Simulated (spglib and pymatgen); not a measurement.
An unreduced description of a crystal follows.

```
DyPPd
1.0
   -6.92567     0.00000     0.00000
    6.92567     0.00000     7.72373
    6.92567     4.00146     7.72373
Dy P Pd
4 4 4
Direct
  0.95161   0.06570   0.24433
  0.89193   0.06570   0.74433
  0.51347   0.18724   0.74433
  0.57315   0.18724   0.24433
  0.10403   0.49799   0.24433
  0.86099   0.75495   0.24433
  0.60409   0.49799   0.74433
  0.36105   0.75495   0.74433
  0.32066   0.81453   0.24433
  0.14442   0.43841   0.74433
  0.02054   0.81453   0.74433
  0.44454   0.43841   0.24433
```

**Question.** Reduce this cell to its standard setting and name the space group.

**Answer.** Orthorhombic, point group mmm, Pearson symbol oP12; the primitive cell holds 12 atoms. Sites, in one of the equivalent choices of origin:

Space group Pnma (No. 62); a = 6.926 Å, b = 4.001 Å, c = 7.724 Å, α = β = γ = 90.00°

```json
[
 {"atom": "Dy", "site": "4c", "symmetry": ".m.", "x": "0.0298", "y": "0.2500", "z": "0.6892"},
 {"atom": "P", "site": "4c", "symmetry": ".m.", "x": "0.2500", "y": "0.2500", "z": "0.3785"},
 {"atom": "Pd", "site": "4c", "symmetry": ".m.", "x": "0.1501", "y": "0.2500", "z": "0.0619"}
]
```

Coordinates from mp-1212811 of the Materials Project (computed, not measured). Worked out with spglib and pymatgen to 0.01 Å.
